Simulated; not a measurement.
Consider the energy of configuration A over configuration B. The value is E(A) − E(B).

Cell A: a layer of MoS2 (R3m), 28 atoms, hexagonal cell of 9.46 Å (77.5 Å²), symmetry P3m1 within 0.02 Å, 4.1 Å thick under 16 Å of vacuum, in-plane vectors held at the crystal's; planes from bottom to top: S9 | Mo9 | S9 | Rh, its two faces unlike (dipole correction applied); added, foreign or displaced atoms, above the top plane: Rh bound to 3 S at 2.20 Å; the host is a cell whose start was taken from, or built on, an entry of a structure database, and that this text hasn't matched to a measured one; partly filled levels (a metallic host or states in the gap) with PBE; spin state with PBE: net moment 1.0 μB a cell, k-point mesh 4×4×1.
```xyz
28
Lattice="9.4596 0.0000 0.0000 -4.7298 8.1922 0.0000 0.0000 0.0000 20.4315" Properties=species:S:1:pos:R:3 pbc="T T T"
S      0.0314     1.8386     7.9225
Mo     0.0012    -0.0007     9.4559
S     -0.0196     1.8092    11.0467
S     -1.5766     4.5202     7.8315
Mo    -1.5766     2.7321     9.4559
S     -1.5766     4.5723    10.9815
S     -3.1801     7.2975     7.8315
Mo    -3.1256     5.4774     9.3913
S     -3.1349     7.2714    10.9815
S      3.1532     1.8634     7.9406
Mo     3.1532    -0.0318     9.3913
S      3.1532     1.6071    11.1067
S      1.6137     4.5298     7.9406
Mo     1.5815     2.7336     9.5406
S      1.3918     4.6579    11.1067
S      0.0269     7.2975     7.8315
Mo    -0.0275     5.4774     9.3913
S     -0.0183     7.2714    10.9815
S      6.2750     1.8386     7.9225
Mo     6.3052    -0.0007     9.4559
S      6.3260     1.8092    11.0467
S      4.6927     4.5298     7.9406
Mo     4.7248     2.7336     9.5406
S      4.9146     4.6579    11.1067
S      3.1532     7.2457     7.9225
Mo     3.1532     5.4558     9.5406
S      3.1532     7.3046    11.0467
Rh     3.1532     3.6410    11.9347
```

Cell B: a layer of MoS2 (R3m), 28 atoms, hexagonal cell of 9.46 Å (77.5 Å²), symmetry P3m1 within 0.02 Å, 4.4 Å thick under 16 Å of vacuum, in-plane vectors held at the crystal's; planes from bottom to top: S9 | Mo9 | S9 | Rh, its two faces unlike (dipole correction applied); added, foreign or displaced atoms, above the top plane: Rh bound to 3 S at 2.24 Å; the host is a cell whose start was taken from, or built on, an entry of a structure database, and that this text hasn't matched to a measured one; partly filled levels (a metallic host or states in the gap) with PBE; spin state with PBE: net moment 1.0 μB a cell, k-point mesh 4×4×1.
```
CELL_PARAMETERS angstrom
      9.45957     0.00000     0.00000
     -4.72979     8.19223     0.00000
      0.00000     0.00000    20.43148
ATOMIC_POSITIONS crystal
  S  0.11425 0.22379 0.38711
  Mo 0.00003 0.99863 0.46238
  S  0.09752 0.21543 0.54253
  S  0.11082 0.55585 0.38522
  Mo 0.00003 0.33473 0.46238
  S  0.11089 0.55578 0.53931
  S  0.11082 0.88831 0.38522
  Mo 0.00000 0.66667 0.46251
  S  0.11089 0.88844 0.53931
  S  0.44288 0.22379 0.38711
  Mo 0.33194 0.99863 0.46238
  S  0.45124 0.21543 0.54253
  S  0.44288 0.55242 0.38711
  Mo 0.33333 0.33333 0.46389
  S  0.45124 0.56914 0.54253
  S  0.44420 0.88877 0.38536
  Mo 0.33194 0.66664 0.46238
  S  0.44419 0.88876 0.53896
  S  0.77790 0.22247 0.38536
  Mo 0.66667 0.00000 0.46229
  S  0.77790 0.22248 0.53896
  S  0.77836 0.55585 0.38522
  Mo 0.66804 0.33473 0.46238
  S  0.77822 0.55578 0.53931
  S  0.77790 0.88877 0.38536
  Mo 0.66804 0.66664 0.46238
  S  0.77790 0.88876 0.53896
  Rh 0.33333 0.33333 0.59839
```

Plane-wave PAW calculations with the program, its PAW set soft_1, cutoff 420 eV, 500 eV for r2SCAN. The structures are at rest with PBE+D3(BJ), within the held lattices; other levels are single points on them. HSE06 runs on coarser k-point meshes, mended by the PBE difference between the two meshes. Some cells are metallic or hold partly filled levels, where a hybrid on a coarse mesh is less sure. Neutral cells; Fermi-Dirac smearing of at most 0.05 eV in the solids, energies taken to zero width. The lattices are those relaxed with PBE+D3(BJ), so at other levels the solids can be strained, which adds to the spread. Larger cells are relaxed from a start prepared with the learned potential CHGNet till forces fall under 0.03 eV/Å, which some starts already meet. A dispersion term (D3(BJ), or D4 for r2SCAN) was computed beside these levels and is taken off wherever the name lacks it. Space groups of crystals are read within 0.01 Å. No zero-point or thermal terms. The structures are the rest points that the relaxations reached, not proven lowest. No Hubbard U is applied. No search over spin orders was made beyond those shown. Values are for these cell sizes. Cell A has symmetry P3m1 within 0.02 Å and got no random move, so less symmetric positions, which may lie lower, weren't tried. Cell B has symmetry P3m1 within 0.02 Å and got no random move, so less symmetric positions, which may lie lower, weren't tried.

Question: What value does PBE give?

Answer: 0.75 eV for A less B, so B lies lower.

Question: How does the value move with the functional?

Answer: 
```
Level       value (eV)  less PBE
----------  ----------  --------
PBE+D3(BJ)        0.71     -0.04
r2SCAN            0.82      0.07
r2SCAN+D4         0.78      0.03
HSE06             0.91      0.16
```

The levels shown span 0.20 eV, from PBE+D3(BJ) (0.71) to HSE06 (0.91).
